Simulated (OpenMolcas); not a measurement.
An OpenMolcas run on [Cu2(μ-Br)2(F)4]2-, a planar model complex in vacuum (2 bridging Br, bridge angle 108°, metal-metal distance 4.01 Å, Cu–Br 2.48 Å; typed geometry, not optimised). The input up to the step in question (lines that open with * are notes):

```
&GATEWAY
Coord
8
Angstrom
Cu    -2.003130     0.000000     0.000000
Cu     2.003130     0.000000     0.000000
Br     0.000000     1.455360     0.000000
Br     0.000000    -1.455360     0.000000
F     -3.339560     1.336430     0.000000
F     -3.339560    -1.336430     0.000000
F      3.339560     1.336430     0.000000
F      3.339560    -1.336430     0.000000
Basis = Cu.ANO-RCC-VDZP, Br.ANO-RCC-VDZ, F.ANO-RCC-VDZP
Group = NoSym
NoMove
RICD
&SEWARD
* start.h5: active orbitals start as Cu1 3d, Cu2 3d, inactive ones as the lowest guess orbitals orthogonal to them
&RASSCF
FileOrb = start.h5
Spin = 3
NActEl = 18 0 0
Inactive = 74
RAS2 = 10
CIRoot = 25 25 1
Iter = 200 100
OrbListing = nothing
PrWf = 0.1
>> COPY $Project.JobIph JOBCAS2
* open.h5: natural orbitals of that run's lowest root; the 2 singly occupied ones are active
&RASSCF
FileOrb = open.h5
Spin = 3
NActEl = 2 0 0
Inactive = 82
RAS2 = 2
CIRoot = 1 1 1
Iter = 200 100
OrbListing = nothing
PrWf = 0.1
Thrs = 1.0e-9 1.0e-5 1.0e-5
>> COPY $Project.JobIph JOBCAS3
>> COPY JOBCAS3 $Project.JobIph
&CASPT2
IPEA = 0.0
Imaginary = 0.1
Frozen = 32
MaxIter = 60
PrWf = 0.3
Output = brief
Convergence = 1.0e-8
>> COPY $Project.JobMix JOBPT4
>> COPY JOBCAS3 $Project.JobIph
&CASPT2
IPEA = 0.25
Imaginary = 0.1
Frozen = 32
MaxIter = 60
PrWf = 0.3
Output = brief
Convergence = 1.0e-8
>> COPY $Project.JobMix JOBPT5
>> COPY JOBCAS3 $Project.JobIph
&MCPDFT
Func = T:PBE
&RASSCF
FileOrb = cas3.h5
Spin = 1
NActEl = 2 0 0
Inactive = 82
RAS2 = 2
CIRoot = 1 1 1
Iter = 200 100
OrbListing = nothing
PrWf = 0.1
Thrs = 1.0e-9 1.0e-5 1.0e-5
>> COPY $Project.JobIph JOBCAS7
>> COPY JOBCAS7 $Project.JobIph
&CASPT2
IPEA = 0.0
Imaginary = 0.1
Frozen = 32
MaxIter = 60
PrWf = 0.3
Output = brief
Convergence = 1.0e-8
```

The trimmed output of the last CASPT2 step:

```
--- Start Module: caspt2 ---

                                              &CASPT2

 ###    WARNING: User changed nr of frozen orbitals.                         ###

   Wave function specifications:
      -----------------------------

      Number of closed shell electrons         100
      Number of electrons in active shells       2
      Max number of holes in RAS1 space          0
      Max number of electrons in RAS3 space      0
      Number of inactive orbitals               50
      Number of active orbitals                  2
      Number of secondary orbitals              84
      Spin quantum number                      0.0
      State symmetry                             1
      Number of CSFs                             3
      Number of CASSCF root(s) available         1
      CASPT2 state passed to geometry opt.       1
      This is a CASSCF or RASSCF reference function

   Orbital specifications:
      -----------------------

      Symmetry species                           1
                                                 a
      Frozen orbitals                           32
      Inactive orbitals                         50
      Active orbitals                            2
      Secondary orbitals                        84
      Deleted orbitals                           0
      Number of basis functions                168

   CASPT2 specifications:
      ----------------------

      Type of calculation                        SS-CASPT2
      Fock operator                              state-specific
      IPEA shift                                 0.00
      Real shift                                 0.00
      Imaginary shift                            0.10
      The input orbitals will be transformed to quasi-canonical

--------------------------------------------------------------------------------

CASPT2 computation for group   1

 Multi-State initialization phase begins for group   1
--------------------------------------------------------------------------------
 Compute H0 matrices for state    1
--------------------------------------------------------------------------------

  CASPT2 EQUATION SOLUTION
--------------------------------------------------------------------------------

  Total nr of CASPT2 parameters:
   Before reduction:    10001618
   After  reduction:     9969613

 Variance of |WF0>:      14.3004215911

 The contributions to the second order correlation energy in atomic units.
-----------------------------------------------------------------------------------------------------------------------------
  IT.      VJTU        VJTI        ATVX        AIVX        VJAI        BVAT        BJAT        BJAI        TOTAL       RNORM
-----------------------------------------------------------------------------------------------------------------------------
   1    -0.000000   -0.000047    0.000000   -0.017938   -0.095674   -0.000026   -0.172607   -1.826970   -2.113263    0.008784
   2    -0.000000   -0.000050    0.000000   -0.018210   -0.095752   -0.000027   -0.172762   -1.827104   -2.113905    0.004437
   3    -0.000000   -0.000051    0.000000   -0.018293   -0.095792   -0.000027   -0.172763   -1.827107   -2.114032    0.001041
   4    -0.000000   -0.000050    0.000000   -0.018272   -0.095764   -0.000027   -0.172720   -1.827071   -2.113904    0.000298
   5    -0.000000   -0.000050    0.000000   -0.018269   -0.095759   -0.000027   -0.172717   -1.827068   -2.113890    0.000100
   6    -0.000000   -0.000050    0.000000   -0.018271   -0.095762   -0.000027   -0.172722   -1.827072   -2.113903    0.000027
   7    -0.000000   -0.000050    0.000000   -0.018271   -0.095762   -0.000027   -0.172722   -1.827072   -2.113904    0.000008
   8    -0.000000   -0.000050    0.000000   -0.018271   -0.095762   -0.000027   -0.172721   -1.827072   -2.113903    0.000003
   9    -0.000000   -0.000050    0.000000   -0.018270   -0.095762   -0.000027   -0.172721   -1.827072   -2.113903    0.000001
  10    -0.000000   -0.000050    0.000000   -0.018271   -0.095762   -0.000027   -0.172721   -1.827072   -2.113903    0.000000
  11    -0.000000   -0.000050    0.000000   -0.018271   -0.095762   -0.000027   -0.172721   -1.827072   -2.113903    0.000000
  12    -0.000000   -0.000050    0.000000   -0.018271   -0.095762   -0.000027   -0.172721   -1.827072   -2.113903    0.000000
-----------------------------------------------------------------------------------------------------------------------------

  FINAL CASPT2 RESULT:

      Reference energy:       -8913.4231389052
      E2 (Non-variational):      -2.1139030433
      Shift correction:          -0.0014067221
      E2 (Variational):          -2.1153097655
      Total energy:           -8915.5384486707
      Residual norm:              0.0000000043
      Reference weight:           0.69276

      Contributions to the CASPT2 correlation energy
      Active & Virtual Only:         -0.0000270096
      One Inactive Excited:          -0.1909918257
      Two Inactive Excited:          -1.9228842081

  Total CASPT2 energies:
::    CASPT2 Root  1     Total energy:  -8915.53844867

--- Stop Module: caspt2 /rc=_RC_ALL_IS_WELL_ ---
```
